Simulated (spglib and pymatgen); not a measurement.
Simulated powder pattern, Cu Kα, λ = 1.54184 Å (kinematic, ideal powder, no thermal factors, no anomalous dispersion; the 14 strongest lines at most, above 1 %, up to 2θ = 90°):

| 2θ (°) | I/Imax (%) |
|---|---|
| 24.88 | 89 |
| 24.91 | 44 |
| 26.59 | 85 |
| 28.26 | 57 |
| 28.28 | 100 |
| 28.31 | 28 |
| 36.73 | 28 |
| 36.75 | 27 |
| 43.80 | 34 |
| 43.85 | 67 |
| 47.99 | 51 |
| 48.02 | 32 |
| 51.98 | 25 |
| 52.05 | 25 |

Problem. Pick the candidate that matches the pattern.
A. MnCd2S3, Cm (No. 8), a = 15.1857 Å, b = 4.1336 Å, c = 9.8062 Å, α = γ = 90.00°, β = 105.11°
B. Cd5TeS4, I-4m2 (No. 119), a = b = 4.3025 Å, c = 30.1673 Å, α = β = γ = 90.00°
C. MnZn3S4, P3m1 (No. 156), a = b = 3.8806 Å, c = 12.7325 Å, α = β = 90.00°, γ = 120.00°
D. Dy4MnS7, Cm (No. 8), a = 12.5211 Å, b = 3.7937 Å, c = 11.4478 Å, α = γ = 90.00°, β = 105.02°

Solution. A, MnCd2S3, Cm (No. 8), a = 15.1857 Å, b = 4.1336 Å, c = 9.8062 Å, α = γ = 90.00°, β = 105.11°

Other candidates: Dy4MnS7, DFT-relaxed, Materials Project mp-1225337; Cd5TeS4, DFT-relaxed, Materials Project mp-1226820; MnZn3S4, DFT-relaxed, Materials Project mp-1221534.

Coordinates from mp-1221703 of the Materials Project (computed, not measured). (spglib and pymatgen; tolerance 0.01 Å.)
